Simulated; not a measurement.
Input (PBE/STO-3G):

Input for the program:
```yaml
crystal:
  periodic: [false, false, false]
  atoms:
    - {symbol: Al, position_ang: [-0.00000000, -0.00000000, -0.65793774]}
    - {symbol: F, position_ang: [0.00000000, 0.00000000, 0.95035451]}
basis:
  gaussian:
    orbitals: STO-3G
hamiltonian:
  xc: {name: PBE}
total_charge: 1
magnetization: {spin_polarized: true, initial_magnetization: 1}
output: {forces: true}
```

### Question
Predict the final energy.

### Answer
-337.44094 Eh.
